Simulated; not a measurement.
Worked example: relaxation of the atoms of a (001) slab of Te (cut from a parent of space group no. 152; 3 atoms in the cell).

Computed with PBE, PAW files (plane waves).

```
Te
1.0
    4.52405     0.00000     0.00000
   -2.26202     3.91794     0.00000
    0.00000     0.00000    13.93340
Te
3
Direct
  0.25670   0.00000   0.35885
  0.00000   0.25670   0.50000
  0.74330   0.74330   0.64115
```

Reference input (self-consistent single point, DFT, PBE, plane waves, PAW files): kpoints.mp_grid.grid = 5 5 1; hamiltonian.xc = pbe; hamiltonian.pseudopotentials = {kind: paw} (the program's default PAW files); scf.occupations.method = gaussian; scf.occupations.width = 0.2 eV. This run's input differs from it in these lines:

```diff
@@ -16,2 +16,3 @@
   occupations: { method: gaussian, width: 0.2 }
+relax: {}
 output:
```

Output, abridged:

```
   [... SCF lines of the steps left out ...]
relax step   1: F+E_penalty+E_count = -20939.24239428 eV  Δ(F+E_penalty+E_count) = +0.000e0 eV  max|allowed force component| = 6.232e-1 eV/Å  Δτ_max = 0.0000 Å  (8 SCF iters, dr2 threshold 2.50e-6 eV, accepted)
relax step   2: F+E_penalty+E_count = -20939.44408470 eV  Δ(F+E_penalty+E_count) = -2.017e-1 eV  max|allowed force component| = 4.670e-1 eV/Å  Δτ_max = 0.1973 Å  (5 SCF iters, dr2 threshold 2.43e-5 eV, accepted)
   [... lines left out ...]
relax step   5: F+E_penalty+E_count = -20939.67492205 eV  Δ(F+E_penalty+E_count) = -6.214e-2 eV  max|allowed force component| = 1.954e-1 eV/Å  Δτ_max = 0.1879 Å  (5 SCF iters, dr2 threshold 7.32e-5 eV, accepted)
relax step   6: F+E_penalty+E_count = -20939.68433987 eV  Δ(F+E_penalty+E_count) = -9.418e-3 eV  max|allowed force component| = 8.503e-3 eV/Å  Δτ_max = 0.0464 Å  (4 SCF iters, dr2 threshold 1.18e-5 eV, accepted)
relax step   7: F+E_penalty+E_count = -20939.68434111 eV  Δ(F+E_penalty+E_count) = -1.237e-6 eV  max|allowed force component| = 8.181e-3 eV/Å  Δτ_max = 0.0000 Å  (4 SCF iters, accepted)
the relaxation is at rest under the 2 symmetry operations that the run kept from its start: a minimum is not shown …
Stability not checked: this state was not tested for a lower state beside it, because too few of the mixer's solves of this state at the end of the SCF gave a …
Free energy (F): -20939.684341 eV
Internal energy: -20939.675246 eV  (E = F + TS)
E sigma→0 (E₀):  -20939.679794 eV
Entropy (-TS):   -0.009095 eV (-3.032 meV/atom)
Fermi energy:    0.246472 eV
--- Forces (eV/Å), atoms counted from 1 ---
  atom   1  Te     0.00267903    -0.00389550    -0.00612946
   [... lines left out ...]
--- Relaxed structure (7 steps of the walk, 7 accepted, 0 SCFs on fresh bases) ---
  F+E_penalty+E_count = -20939.68434111 eV   max|allowed force component| = 8.181e-3 eV/Å
  atoms:
    - { symbol: Te, position: [0.3333116962997613, 0.0004949424755054019, 0.38013040162365574] }
    - { symbol: Te, position: [1.0, 0.3323218113487506, 0.5] }
    - { symbol: Te, position: [0.6666883037002387, 0.6671832461757441, 0.6198695983763441] }
```

The run converged. 

Summary of the result:
| Property | Value |
|---|---|
| Free energy E − TS (on the zero of these files) | -20939.6843 eV |
| Pressure averaged over the cell with its vacuum | -0.82 GPa |
| Largest force (vector length) | 0.009 eV/Å |
| Relaxation steps | 7 |

The starting cell comes from a database of computed structures (which also holds hypothetical and non-ambient phases and stackings), without a prior relaxation at this level. The slab is cut from that crystal, and its faces start unrelaxed. Its lattice was rescaled in the plane by a random factor within 2.5 % of one. Spin polarisation is off, though cut faces can carry moments.

Keys are those of the program.
